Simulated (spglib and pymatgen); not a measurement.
Space group Cmcm (No. 63); a = 3.9663 Å, b = 9.6438 Å, c = 13.0920 Å, α = β = γ = 90.00°

| atom | site | symmetry | x | y | z |
|---|---|---|---|---|---|
| Sc | 8f | m.. | 0.0000 | 0.0838 | 0.6111 |
| Sc | 4c | m2m | 0.0000 | 0.6380 | 0.2500 |
| Si | 4c | m2m | 0.0000 | 0.3389 | 0.2500 |
| Si | 8f | m.. | 0.0000 | 0.6172 | 0.0388 |
| Ni | 8f | m.. | 0.0000 | 0.2079 | 0.0963 |

All Sc atoms are moved by 0.15 Å along [111], the rest is kept.

Q: Which space group has the crystal after this change?

A: Triclinic, point group 1 (order 1, from 8), Pearson symbol aP16. Sites in one of the equivalent settings:

Space group P1 (No. 1); a = 3.966 Å, b = 5.214 Å, c = 13.092 Å, α = β = 90.00°, γ = 112.36°

```
atom  site  symmetry       x       y       z
----  ----  --------  ------  ------  ------
Sc      1a         1  0.9162  0.8145  0.1022
Sc      1a         1  0.0838  0.1496  0.8799
Sc      1a         1  0.0838  0.1496  0.6022
Sc      1a         1  0.9162  0.8145  0.3799
Sc      1a         1  0.6380  0.2581  0.2410
Sc      1a         1  0.3620  0.7061  0.7410
Si      1a         1  0.6611  0.3222  0.7500
Si      1a         1  0.3389  0.6778  0.2500
Si      1a         1  0.6172  0.2344  0.4612
Si      1a         1  0.3828  0.7656  0.5388
Si      1a         1  0.3828  0.7656  0.9612
Si      1a         1  0.6172  0.2344  0.0388
Ni      1a         1  0.7921  0.5842  0.5963
Ni      1a         1  0.2079  0.4158  0.4037
Ni      1a         1  0.2079  0.4158  0.0963
Ni      1a         1  0.7921  0.5842  0.9037
```

Structure: Materials Project mp-11338, relaxed with DFT. By spglib and pymatgen, symprec 0.01 Å.
